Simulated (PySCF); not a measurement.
Gas-phase reaction: SiO(OH)2 + H2O ⇌ H3SiOH + O3

Method: PySCF energies plus ideal-gas RRHO corrections (1 bar). † marks an energy on the PBE0/def2-TZVP geometry and frequencies. MP2 freezes the core. All species are closed-shell singlets. SiO(OH)2, H3SiOH: computed as isolated molecules; such fragments, hydroxides, amides, oligomers or adducts are transient or little studied in the gas. MP2 isn't extrapolated to the basis-set limit; its ΔH°(298 K) is 833.4 kJ in def2-SVP and 917.8 kJ in def2-TZVPP. The harmonic model lacks anharmonicity and excited electronic states, which grow with temperature; levels with a mode under 35 cm⁻¹ are left out. Strong static correlation: O3. Internal rotation in SiO(OH)2, H3SiOH is treated as a harmonic vibration of one conformer, which makes the entropy rough.

| level | ΔE electronic, kJ | ΔH°(298 K), kJ | ΔS°(298 K), J/K | ΔG°(1800 K), kJ |
|---|---|---|---|---|
| BLYP/def2-TZVP† | 840 | 816 | 15 | 794 |
| HF/def2-TZVP† | 1064 | 1040 | 15 | 1018 |
| M06-2X/def2-TZVP† | 985 | 961 | 15 | 939 |
| MP2/def2-SVP† | 858 | 833 | 15 | 811 |
| PBE0/def2-QZVP† | 924 | 899 | 15 | 877 |
ΔH° is lowest at BLYP/def2-TZVP† and highest at HF/def2-TZVP†. No reference value is set beside these.
